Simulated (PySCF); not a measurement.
Gas-phase reaction: 3 SiHCl → SiHCl3 + 2 SiH

Computed with PySCF and rigid-rotor harmonic-oscillator thermochemistry at 1 bar. † marks an energy on the PBE0/def2-TZVP geometry and frequencies; other levels use their own. MP2 and CCSD(T) freeze the core. 6-31G* has spherical d functions here. Open shells (unrestricted): SiH (multiplicity 2, electronic degeneracy 4); the rest are closed-shell singlets. Spin-orbit splitting is ignored; it lowers the true energy and changes the entropy of SiH. SiHCl: computed as isolated molecules; such fragments, hydroxides, amides, oligomers or adducts are transient or little studied in the gas. MP2 isn't extrapolated to the basis-set limit; its ΔH°(298 K) is 35.8 kJ in def2-SVP and 57.1 kJ in def2-TZVPP. CCSD(T) isn't extrapolated to the basis-set limit; its ΔH°(298 K) is 56.1 kJ in def2-SVP and 66.1 kJ in def2-TZVPP. The harmonic model lacks anharmonicity and excited electronic states, which grow with temperature; levels with a mode under 35 cm⁻¹ are left out. Warning, large T1 diagnostic: SiH (CCSD(T)/def2-TZVPP†).

```
level                ΔE electronic, kJ  ΔH°(298 K), kJ  ΔS°(298 K), J/K  ΔG°(1000 K), kJ
-------------------  -----------------  --------------  ---------------  ---------------
CCSD(T)/def2-SVP†                   53              56              -43               94
CCSD(T)/def2-TZVPP†                 63              66              -43              104
HF/6-31G*                           -9              -7              -45               33
MP2/def2-SVP†                       33              36              -43               74
PBE0/def2-TZVP                      62              65              -43              102
ωB97M-V/def2-TZVP†                  92              95              -43              132
```
ΔH° is lowest at HF/6-31G* and highest at ωB97M-V/def2-TZVP†. No reference value is set beside these.
